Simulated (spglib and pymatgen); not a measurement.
Space group R-3c, hexagonal axes (No. 167); a = 4.5579 Å, b = 4.5579 Å, c = 12.7814 Å, α = 90.00°, β = 90.00°, γ = 120.00°

```
atom  site  symmetry       x       y       z
----  ----  --------  ------  ------  ------
Ni     18e        .2  0.3258  0.3258  0.2500
C       6b       -3.  0.0000  0.0000  0.0000
```

What layers does a cut along (110) meet, and what is the surface unit cell?

Surface mesh 5.008 Å × 6.771 Å, angle 97.3°, area 33.63 Å². The stacking repeats (up to a lateral shift) every 2.279 Å. Layers (atoms within 0.1 Å grouped), per mesh:

```json
[
 {"layer": "1", "height (Å)": "0.02", "atoms": "Ni3", "gap to next (Å)": "0.76"},
 {"layer": "2", "height (Å)": "0.78", "atoms": "Ni3", "gap to next (Å)": "0.76"},
 {"layer": "3", "height (Å)": "1.54", "atoms": "C2", "gap to next (Å)": "0.76"}
]
```

Coordinates from mp-7586 of the Materials Project (computed, not measured). Analysis: spglib and pymatgen, 0.01 Å.
